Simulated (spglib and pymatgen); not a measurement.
Pr2(TlIn)3: orthorhombic, a = 4.7651 Å, b = 4.8209 Å, c = 9.4605 Å, α = 90.00°, β = 90.00°, γ = 90.00°.

Problem. Compute d for (2 -1 3) and (233) and their interplanar angle.

Solution. d(2 -1 3) = 1.768 Å, d(233) = 1.227 Å, angle between normals 71.3°; both lie in the zone [-3 0 2].

Problem. Compute d for (213) and (221) and their interplanar angle.

Solution. d(213) = 1.768 Å, d(221) = 1.668 Å, angle between normals 29.3°; both lie in the zone [-5 4 2].

Problem. Compute d for (-1 2 2) and (1 -1 1) and their interplanar angle.

Solution. d(-1 2 2) = 1.958 Å, d(1 -1 1) = 3.190 Å, angle between normals 132.3°; both lie in the zone [4 3 -1].

Structure: Materials Project mp-1219932, relaxed with DFT. By spglib and pymatgen, symprec 0.01 Å.
